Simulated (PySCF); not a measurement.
Gas-phase reaction: 2 Si2H6 = i-Si4H10 + H2

Computed with PySCF and rigid-rotor harmonic-oscillator thermochemistry at 1 bar. † marks an energy on the PBE0/def2-TZVP geometry and frequencies; other levels use their own. MP2 freezes the core. 6-31G* has spherical d functions here. All species are closed-shell singlets. MP2 isn't extrapolated to the basis-set limit; its ΔH°(298 K) is -0.1 kJ in def2-SVP and -6.2 kJ in def2-TZVPP. The harmonic model lacks anharmonicity and excited electronic states, which grow with temperature; levels with a mode under 35 cm⁻¹ are left out. Internal rotation in Si2H6, i-Si4H10 is treated as a harmonic vibration of one conformer, which makes the entropy rough.

ΔH° and ΔS° at 298 K: BLYP/def2-TZVP† 12 kJ, -9 J/K; HF/6-31G* 32 kJ, -8 J/K; HF/def2-TZVP† 36 kJ, -9 J/K; MP2/def2-TZVPP† -6 kJ, -9 J/K.

Task: With the heat capacities included, give log10 K (1 bar) at 500, 800, 1000, 1200, 1800 K from BLYP/def2-TZVP†, HF/6-31G*, HF/def2-TZVP†, MP2/def2-TZVPP†.

Result: 
```json
[
 {"T (K)": "500", "BLYP/def2-TZVP†": "-1.5", "HF/6-31G*": "-3.6", "HF/def2-TZVP†": "-4.0", "MP2/def2-TZVPP†": "0.3"},
 {"T (K)": "800", "BLYP/def2-TZVP†": "-0.8", "HF/6-31G*": "-2.1", "HF/def2-TZVP†": "-2.4", "MP2/def2-TZVPP†": "0.3"},
 {"T (K)": "1000", "BLYP/def2-TZVP†": "-0.5", "HF/6-31G*": "-1.5", "HF/def2-TZVP†": "-1.8", "MP2/def2-TZVPP†": "0.4"},
 {"T (K)": "1200", "BLYP/def2-TZVP†": "-0.3", "HF/6-31G*": "-1.1", "HF/def2-TZVP†": "-1.4", "MP2/def2-TZVPP†": "0.4"},
 {"T (K)": "1800", "BLYP/def2-TZVP†": "0.0", "HF/6-31G*": "-0.4", "HF/def2-TZVP†": "-0.7", "MP2/def2-TZVPP†": "0.6"}
]
```
